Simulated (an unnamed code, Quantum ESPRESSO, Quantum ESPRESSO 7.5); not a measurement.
# Band line-up of the CuCl/ZnS(110) superlattice, 5 + 5 layers, a = 5.326 Å

Aim: valence and conduction offsets of the CuCl/ZnS(110) superlattice, 5 + 5 layers, a = 5.326 Å from the line-up of mean potentials.

Method: plane-wave DFT, LDA, GBRV ultrasoft pseudopotentials (cross-check by the unnamed code with PAW datasets), in Quantum ESPRESSO 7.5.

This is a report of a sequence of runs, with most program output left out.

### Step 1. The starting structure

The cell holds 20 atoms: 5 Cu, 5 Cl, 5 Zn and 5 S. Its edges and angles: a = 5.326 Å, b = 3.766 Å, c = 18.830 Å, α = 90.0°, β = 90.0°, γ = 90.0°. Regions: CuCl, 10 atoms (5 Cu and 5 Cl); ZnS, 10 atoms (5 Zn and 5 S). The structure's axis is c.

### Step 2. The superlattice in the unnamed code, atoms held

The atoms stay on the ideal cubic sites, so that each half of the superlattice is the very crystal whose bulk edges are computed below.

input.yaml reads:

```yaml
crystal:
  lattice:
    - [5.326, 0.0, 0.0]
    - [0.0, 3.7660507166, 0.0]
    - [0.0, 0.0, 18.830253583]
  atoms:
    - { symbol: Cu, position: [0.0, 0.0, 0.0] }
    - { symbol: Cl, position: [0.25, 0.5, 0.0] }
    - { symbol: Cu, position: [0.5, 0.5, 0.1] }
    - { symbol: Cl, position: [0.75, 0.0, 0.1] }
    - { symbol: Cu, position: [0.0, 0.0, 0.2] }
    - { symbol: Cl, position: [0.25, 0.5, 0.2] }
    - { symbol: Cu, position: [0.5, 0.5, 0.3] }
    - { symbol: Cl, position: [0.75, 0.0, 0.3] }
    - { symbol: Cu, position: [0.0, 0.0, 0.4] }
    - { symbol: Cl, position: [0.25, 0.5, 0.4] }
    - { symbol: Zn, position: [0.5, 0.5, 0.5] }
    - { symbol: S, position: [0.75, 0.0, 0.5] }
    - { symbol: Zn, position: [0.0, 0.0, 0.6] }
    - { symbol: S, position: [0.25, 0.5, 0.6] }
    - { symbol: Zn, position: [0.5, 0.5, 0.7] }
    - { symbol: S, position: [0.75, 0.0, 0.7] }
    - { symbol: Zn, position: [0.0, 0.0, 0.8] }
    - { symbol: S, position: [0.25, 0.5, 0.8] }
    - { symbol: Zn, position: [0.5, 0.5, 0.9] }
    - { symbol: S, position: [0.75, 0.0, 0.9] }
kpoints:
  mp_grid: { grid: [6, 8, 1] }
hamiltonian:
  xc: lda
scf:
  occupations: { method: fermi_dirac, width: 0.02 }
  convergence: { dr2_threshold: 1.0e-08 }
output:
  eigenvalues: true
  write_potential: true
  write_density: true
  volumetric_format: npy
checkpoint:
  write: relax.run
  compress: false
  write_wavefunctions: false
```

Command:

```sh
$ dft run input.yaml --threads 4 --pin off --max-ram 8192MiB --backend cpu --events-out ev --progress --plain --runs-dir out
```

Elapsed: 34 s, on 4 threads of Intel Xeon Platinum 8223CL at 3.00GHz (Skylake/Cascade Lake), shared host; peak memory 1.7 GiB; 2.2 min of CPU time.

Numbers from this step:

```
free energy         : -58589.7411 eV
Fermi energy        : 7.560 eV
gap by band count   : 0.8957 eV
symmetry operations : 4
```

### Step 3. Self-consistent run of bulk CuCl

Each bulk is run alone at the common lattice constant, to place its band edges against its own mean potential.

Level of this step: plane-wave DFT, LDA, GBRV ultrasoft pseudopotentials (Quantum ESPRESSO 7.5).

System of this step: CuCl, zinc blende at a = 5.326 Å. The structure is cubic, space group F-43m (No. 216). The conventional cell has a = 5.326 Å, b = 5.326 Å, c = 5.326 Å, α = 90.00°, β = 90.00°, γ = 90.00°. Cu has 4 Cl at 2.31 Å nearest. Nearest to Cl lie 4 Cu at 2.31 Å. Farther neighbours and most contacts between anions are not listed.

a.in reads:

```
&control
  prefix = 'a'
  outdir = './out'
  pseudo_dir = './pseudo'
  calculation = 'scf'
  tprnfor = .true.
/
&system
  ibrav = 0
  nat = 4
  ntyp = 2
  ecutwfc = 40
  ecutrho = 200
  occupations = 'smearing'
  smearing = 'fd'
  degauss = 0.002
/
&electrons
  conv_thr = 1e-07
  mixing_beta = 0.5
  electron_maxstep = 120
/
ATOMIC_SPECIES
  Cu  63.5460  cu_lda_v1.2.uspp.F.UPF
  Cl  35.4500  cl_lda_v1.4.uspp.F.UPF
CELL_PARAMETERS angstrom
  5.32600000000000 0.00000000000000 0.00000000000000
  0.00000000000000 3.76605071659955 0.00000000000000
  0.00000000000000 0.00000000000000 3.76605071659955
ATOMIC_POSITIONS crystal
  Cu  0.000000000000 0.000000000000 0.000000000000
  Cl  0.250000000000 0.500000000000 0.000000000000
  Cu  0.500000000000 0.500000000000 0.500000000000
  Cl  0.750000000000 0.000000000000 0.500000000000
K_POINTS automatic
  6 8 8 0 0 0
```

Command:

```sh
$ OMP_NUM_THREADS=1 mpirun -n 4 pw.x -nk 4 -in a.in > a.out
```

This step gave:

| Item | Value |
| --- | --- |
| free energy | -11888.3904 eV |
| Fermi energy | 7.676 eV |

The run needed 13 iterations to bring the estimated error under 1e-07 Ry.

### Step 4. Bands along a path of bulk CuCl

The density is frozen and the levels are solved along a path.

a.bands.in is the input of step 3 with these lines changed:

```diff
@@ -1,7 +1,6 @@
 &control
-  prefix = 'a'
+  prefix = 'a.bands'
   outdir = './out'
   pseudo_dir = './pseudo'
-  calculation = 'scf'
-  tprnfor = .true.
+  calculation = 'bands'
 /
@@ -16,2 +15,3 @@
   degauss = 0.002
+  nbnd = 34
 /
@@ -34,3 +34,9 @@
   Cl  0.750000000000 0.000000000000 0.500000000000
-K_POINTS automatic
-  6 8 8 0 0 0
+K_POINTS crystal_b
+6
+  0.0000000000 0.0000000000 0.0000000000 20
+  1.0000000000 0.0000000000 0.0000000000 1
+  0.0000000000 0.0000000000 0.0000000000 20
+  0.5000000000 0.0000000000 0.5000000000 1
+  0.0000000000 0.0000000000 0.0000000000 20
+  0.0000000000 0.5000000000 0.5000000000 1
```

Command:

```sh
$ cp -r out/a.save out/a.bands.save
$ cp out/a.xml out/a.bands.xml
$ OMP_NUM_THREADS=1 mpirun -n 4 pw.x -nk 4 -in a.bands.in > a.bands.out
```

Numbers from this step:

| Item | Value |
| --- | --- |
| valence top, on the run's zero | 7.416 eV |
| conduction bottom, on the run's zero | 7.890 eV |
| gap by band count | 0.4738 eV |

Band numbers count within the set of bands kept for display; the cell holds two formula units, so the X point along 001 folds onto the zone centre. The electronic bands at the labelled points (eV, zero at the Fermi level, which the smearing puts inside the gap; v1 is the highest filled band, c1 the lowest empty one):

```
  point     v4     v3     v2     v1    c1    c2    c3    c4
      L  -0.91  -0.91  -0.91  -0.91  2.56  2.56  6.62  6.62
halfway  -1.23  -1.21  -0.56  -0.56  1.94  3.73  4.97  5.70
      Γ  -1.54  -0.26  -0.26  -0.26  0.21  3.01  4.17  6.30
halfway  -1.19  -1.00  -0.96  -0.96  2.57  4.60  4.72  5.11
      X  -1.55  -1.54  -1.54  -1.54  3.01  3.01  4.17  4.17
```

### Step 5. Electrostatic potential of bulk CuCl

plot_num = 11 writes the bare and Hartree potential, whose mean serves as the common reference.

a.pot.in reads:

```
&inputpp
  prefix = 'a'
  outdir = './out'
  filplot = 'a.pot.dat'
  plot_num = 11
/
```

Command:

```sh
$ OMP_NUM_THREADS=1 mpirun -n 4 pp.x -in a.pot.in > a.pot.out
```

Electrostatic potential energy of an electron; zero at the Fermi level, which the smearing puts inside the gap. Table of potential energy, planar mean by z:

```
z (Å)  potential energy, planar mean (eV)
 0.00                               -12.8
 0.10                               -12.2
 0.21                               -10.5
 0.31                               -8.11
 0.42                               -5.43
 0.52                               -2.98
 0.63                               -1.11
 0.73                              0.0582
 0.84                               0.682
 0.94                               0.885
 1.05                               0.682
 1.15                              0.0582
 1.26                               -1.11
 1.36                               -2.98
 1.46                               -5.43
 1.57                               -8.11
 1.67                               -10.5
 1.78                               -12.2
 1.88                               -12.8
 1.99                               -12.2
 2.09                               -10.5
 2.20                               -8.11
 2.30                               -5.43
 2.41                               -2.98
 2.51                               -1.11
 2.62                              0.0582
 2.72                               0.682
 2.82                               0.885
 2.93                               0.682
 3.03                              0.0582
 3.14                               -1.11
 3.24                               -2.98
 3.35                               -5.43
 3.45                               -8.11
 3.56                               -10.5
 3.66                               -12.2
```

### Step 6. Planar and running averages of bulk CuCl

A running mean over one period damps the atomic wiggles and leaves the mean of this pseudopotential's potential.

a.avg.in reads:

```
1
a.pot.dat
1.0
40
3
7.1168044258
```

Command:

```sh
$ OMP_NUM_THREADS=1 average.x < a.avg.in > a.avg.out
```

This step gave:

| Quantity | Value |
| --- | --- |
| average.x's running mean over the crystal, on the run's own zero | 2.610 eV |
| mean potential by an exact Fourier window over the crystal, on the run's own zero | 2.610 eV |

Electrostatic potential energy of an electron; zero at the Fermi level, which the smearing puts inside the gap; window 3.7661 Å. The potential energy, running mean by z:

```csv
z (Å),"potential energy, running mean (eV)"
0.00,-4.87
0.19,-4.91
0.38,-5.03
0.56,-5.14
0.66,-5.18
0.85,-5.21
1.04,-5.21
1.22,-5.18
1.41,-5.09
1.60,-4.97
1.79,-4.88
1.88,-4.87
2.07,-4.91
2.26,-5.03
2.45,-5.14
2.64,-5.20
2.82,-5.22
3.01,-5.20
3.11,-5.18
3.30,-5.09
3.48,-4.97
3.67,-4.88
```

In a crystal the running mean should be flat; that of average.x keeps a ripple of 0.35 eV. The line-up therefore uses an exact Fourier window on the same potential.

### Step 7. SCF with pw.x of bulk ZnS

System of this step: ZnS, zinc blende at a = 5.326 Å. It takes space group F-43m (No. 216, cubic). The conventional cell has a = 5.326 Å, b = 5.326 Å, c = 5.326 Å, α = 90.00°, β = 90.00°, γ = 90.00°. Zn has 4 S at 2.31 Å nearest. S has 4 Zn at 2.31 Å nearest. Farther neighbours and most contacts between anions are not listed.

b.in reads:

```
&control
  prefix = 'b'
  outdir = './out'
  pseudo_dir = './pseudo'
  calculation = 'scf'
  tprnfor = .true.
/
&system
  ibrav = 0
  nat = 4
  ntyp = 2
  ecutwfc = 40
  ecutrho = 200
  occupations = 'smearing'
  smearing = 'fd'
  degauss = 0.002
/
&electrons
  conv_thr = 1e-07
  mixing_beta = 0.5
  electron_maxstep = 120
/
ATOMIC_SPECIES
  Zn  65.3800  zn_lda_v1.uspp.F.UPF
  S   32.0600  s_lda_v1.4.uspp.F.UPF
CELL_PARAMETERS angstrom
  5.32600000000000 0.00000000000000 0.00000000000000
  0.00000000000000 3.76605071659955 0.00000000000000
  0.00000000000000 0.00000000000000 3.76605071659955
ATOMIC_POSITIONS crystal
  Zn  0.000000000000 0.000000000000 0.000000000000
  S   0.250000000000 0.500000000000 0.000000000000
  Zn  0.500000000000 0.500000000000 0.500000000000
  S   0.750000000000 0.000000000000 0.500000000000
K_POINTS automatic
  6 8 8 0 0 0
```

Command:

```sh
$ OMP_NUM_THREADS=1 mpirun -n 4 pw.x -nk 4 -in b.in > b.out
```

Numbers from this step:

```
free energy  : -13209.7864 eV
Fermi energy : 7.759 eV
```

### Step 8. Bands along a path of bulk ZnS

b.bands.in is the input of step 7 with these lines changed:

```diff
@@ -1,7 +1,6 @@
 &control
-  prefix = 'b'
+  prefix = 'b.bands'
   outdir = './out'
   pseudo_dir = './pseudo'
-  calculation = 'scf'
-  tprnfor = .true.
+  calculation = 'bands'
 /
@@ -16,2 +15,3 @@
   degauss = 0.002
+  nbnd = 34
 /
@@ -34,3 +34,9 @@
   S   0.750000000000 0.000000000000 0.500000000000
-K_POINTS automatic
-  6 8 8 0 0 0
+K_POINTS crystal_b
+6
+  0.0000000000 0.0000000000 0.0000000000 20
+  1.0000000000 0.0000000000 0.0000000000 1
+  0.0000000000 0.0000000000 0.0000000000 20
+  0.5000000000 0.0000000000 0.5000000000 1
+  0.0000000000 0.0000000000 0.0000000000 20
+  0.0000000000 0.5000000000 0.5000000000 1
```

Command:

```sh
$ cp -r out/b.save out/b.bands.save
$ cp out/b.xml out/b.bands.xml
$ OMP_NUM_THREADS=1 mpirun -n 4 pw.x -nk 4 -in b.bands.in > b.bands.out
```

This step gave:

- valence top, on the run's zero: 7.098 eV
- conduction bottom, on the run's zero: 9.141 eV
- gap by band count: 2.042 eV

Band numbers count within the set of bands kept for display; the cell holds two formula units, so the X point along 001 folds onto the zone centre. The electronic bands at the labelled points (eV, zero at the Fermi level, which the smearing puts inside the gap; v1 is the highest filled band, c1 the lowest empty one):

| point | v4 | v3 | v2 | v1 | c1 | c2 | c3 | c4 |
| --- | --- | --- | --- | --- | --- | --- | --- | --- |
| L | -1.61 | -1.61 | -1.61 | -1.61 | 2.50 | 2.50 | 6.07 | 6.07 |
| halfway | -3.27 | -2.40 | -1.18 | -1.18 | 2.72 | 3.46 | 5.24 | 6.17 |
| Γ | -3.08 | -0.66 | -0.66 | -0.66 | 1.38 | 2.43 | 3.21 | 5.52 |
| halfway | -3.61 | -3.36 | -2.02 | -2.02 | 3.56 | 3.85 | 4.85 | 5.42 |
| X | -3.08 | -3.08 | -3.08 | -3.08 | 2.43 | 2.43 | 3.21 | 3.21 |

### Step 9. Potential by pp.x of bulk ZnS

b.pot.in reads:

```
&inputpp
  prefix = 'b'
  outdir = './out'
  filplot = 'b.pot.dat'
  plot_num = 11
/
```

Command:

```sh
$ OMP_NUM_THREADS=1 mpirun -n 4 pp.x -in b.pot.in > b.pot.out
```

### Step 10. Macroscopic average of bulk ZnS

b.avg.in reads:

```
1
b.pot.dat
1.0
40
3
7.1168044258
```

Command:

```sh
$ OMP_NUM_THREADS=1 average.x < b.avg.in > b.avg.out
```

Read from the output:

| Quantity | Value |
| --- | --- |
| average.x's running mean over the crystal, on the run's own zero | 3.662 eV |
| mean potential by an exact Fourier window over the crystal, on the run's own zero | 3.662 eV |

In a crystal the running mean should be flat; that of average.x keeps a ripple of 0.25 eV. The line-up therefore uses an exact Fourier window on the same potential.

### Step 11. SCF with pw.x of the superlattice

The superlattice gives the step of the mean potential between the two crystals; (110) layers are neutral, so no field builds up.

System of this step: CuCl/ZnS(110) superlattice, 5 + 5 layers, a = 5.326 Å. The cell holds 20 atoms: 5 Cu, 5 Cl, 5 Zn and 5 S. Cell: a = 5.326 Å, b = 3.766 Å, c = 18.830 Å, α = 90.0°, β = 90.0°, γ = 90.0°. Regions: CuCl, 10 atoms (5 Cu and 5 Cl); ZnS, 10 atoms (5 Zn and 5 S). The structure's axis is c.

ab.in reads:

```
&control
  prefix = 'ab'
  outdir = './out'
  pseudo_dir = './pseudo'
  calculation = 'scf'
  tprnfor = .true.
/
&system
  ibrav = 0
  nat = 20
  ntyp = 4
  ecutwfc = 40
  ecutrho = 200
  occupations = 'smearing'
  smearing = 'fd'
  degauss = 0.002
/
&electrons
  conv_thr = 1e-07
  mixing_beta = 0.5
  electron_maxstep = 120
/
ATOMIC_SPECIES
  Cu  63.5460  cu_lda_v1.2.uspp.F.UPF
  Cl  35.4500  cl_lda_v1.4.uspp.F.UPF
  Zn  65.3800  zn_lda_v1.uspp.F.UPF
  S   32.0600  s_lda_v1.4.uspp.F.UPF
CELL_PARAMETERS angstrom
  5.32600000000000 0.00000000000000 0.00000000000000
  0.00000000000000 3.76605071660000 0.00000000000000
  0.00000000000000 0.00000000000000 18.83025358300000
ATOMIC_POSITIONS crystal
  Cu  0.000000000000 0.000000000000 0.000000000000
  Cl  0.250000000000 0.500000000000 0.000000000000
  Cu  0.500000000000 0.500000000000 0.100000000000
  Cl  0.750000000000 0.000000000000 0.100000000000
  Cu  0.000000000000 0.000000000000 0.200000000000
  Cl  0.250000000000 0.500000000000 0.200000000000
  Cu  0.500000000000 0.500000000000 0.300000000000
  Cl  0.750000000000 0.000000000000 0.300000000000
  Cu  0.000000000000 0.000000000000 0.400000000000
  Cl  0.250000000000 0.500000000000 0.400000000000
  Zn  0.500000000000 0.500000000000 0.500000000000
  S   0.750000000000 0.000000000000 0.500000000000
  Zn  0.000000000000 0.000000000000 0.600000000000
  S   0.250000000000 0.500000000000 0.600000000000
  Zn  0.500000000000 0.500000000000 0.700000000000
  S   0.750000000000 0.000000000000 0.700000000000
  Zn  0.000000000000 0.000000000000 0.800000000000
  S   0.250000000000 0.500000000000 0.800000000000
  Zn  0.500000000000 0.500000000000 0.900000000000
  S   0.750000000000 0.000000000000 0.900000000000
K_POINTS automatic
  6 8 1 0 0 0
```

Command:

```sh
$ OMP_NUM_THREADS=1 mpirun -n 4 pw.x -nk 2 -in ab.in > ab.out
```

Read from the output:

```
free energy  : -62745.3345 eV
Fermi energy : 7.976 eV
```

Routines nest. By routine:

```csv
routine,calls
PWSCF,1
electrons,1
c_bands,42
cegterg,451
h_psi,3694
vloc_psi,3694
fftw,647124
calbec,4154
sum_band,42
h_psi:calbec,3694
cdiaghg,3684
s_psi,3694
add_vuspsi,3694
newd,43
```

The run needed 42 iterations to bring the estimated error under 1e-07 Ry; the largest force on any atom, held or free, is 0.81 eV/Å.

### Step 12. Electrostatic potential of the superlattice

ab.pot.in reads:

```
&inputpp
  prefix = 'ab'
  outdir = './out'
  filplot = 'ab.pot.dat'
  plot_num = 11
/
```

Command:

```sh
$ OMP_NUM_THREADS=1 mpirun -n 4 pp.x -in ab.pot.in > ab.pot.out
```

Electrostatic potential energy in the ca plane at fractional y = 0.000, with atoms of Cu and Cl and S and Zn within 0.2 Å of it. With pseudopotentials it is smooth inside the atoms' cores, unlike the true potential.

Ten even steps from '0' (-105 eV) to '9' (4 eV), each cell a mean:
```
16999997227999996128999986558999986568999983
88974689889864699889864798789855898789755898
99830179999820289999710489999610599999501699
99940389999830489999831599999722699999622799
99987899999987899999987899999977999999877999
99999999999999999999999999999999999999999999
99999999999999999999999999999999999999999999
99999999999999999999999999999999999999999999
99999999999999999999999999999999999999999999
99999999999999999999999999999999999999999999
57999998558999998568999997678999997679999996
04999996005999995007999985458999985458999971
```
Columns run along c (18.8 Å; values clipped at the 3rd and 97th percentile), rows up along a (5.3 Å). Atoms in or near the plane, at fractional coordinates: Cu at (0.00, 0.00), Cl at (0.10, 0.75), Cu at (0.20, 0.00), Cl at (0.30, 0.75), Cu at (0.40, 0.00), S at (0.50, 0.75), Zn at (0.60, 0.00), S at (0.70, 0.75), Zn at (0.80, 0.00), S at (0.90, 0.75).

### Step 13. Planar and running averages of the superlattice

ab.avg.in reads:

```
1
ab.pot.dat
1.0
200
3
7.1168044258
```

Command:

```sh
$ OMP_NUM_THREADS=1 average.x < ab.avg.in > ab.avg.out
```

This step gave:

- average.x's running mean in the CuCl layers, on the run's own zero: 2.766 eV
- slope of the running mean in the CuCl layers: -4.26e-4 eV/Å
- mean potential by an exact Fourier window in the CuCl layers, on the run's own zero: 2.766 eV
- average.x's running mean in the ZnS layers, on the run's own zero: 3.500 eV
- slope of the running mean in the ZnS layers: 1.10e-4 eV/Å
- mean potential by an exact Fourier window in the ZnS layers, on the run's own zero: 3.500 eV

Electrostatic potential energy of an electron; zero at the Fermi level; window 3.7661 Å. Table of potential energy, running mean by z:

```
z (Å)  potential energy, running mean (eV)
  0.0                                -4.87
  0.5                                -5.31
  1.0                                -5.38
  1.5                                -5.19
  2.0                                -5.04
  2.5                                -5.31
  3.0                                -5.34
  3.5                                -5.09
  4.0                                -5.08
  4.5                                -5.34
  5.0                                -5.32
  5.5                                -5.05
  6.0                                -5.17
  6.5                                -5.37
  7.0                                -5.33
  7.5                                -4.91
  8.0                                -4.80
  8.5                                -4.97
  9.0                                -4.86
  9.5                                -4.40
 10.0                                -4.46
 10.5                                -4.57
 11.0                                -4.39
 11.5                                -4.37
 12.0                                -4.56
 12.5                                -4.56
 13.0                                -4.38
 13.5                                -4.42
 14.0                                -4.59
 14.5                                -4.51
 15.0                                -4.34
 15.5                                -4.45
 16.0                                -4.57
 16.5                                -4.39
 17.0                                -4.52
 17.5                                -4.93
 18.0                                -4.95
 18.5                                -4.75
```

[end of part 1 of 2]

[Logs are printed without paths, hosts, clocks, repeated set-up lines and the standing remarks that a program may print on its own settings, such as how far it seeks lower states.]

[Hosts, paths, dates, database ids (printed as entryN), source tags and the programs' standing remarks are cut or masked in the printed files.]

[Maps of the electrostatic potential energy from the unnamed code leave out the sawtooth potential of an applied field or a dipole correction, so their vacuum need not be flat; planar profiles and work functions include it.]
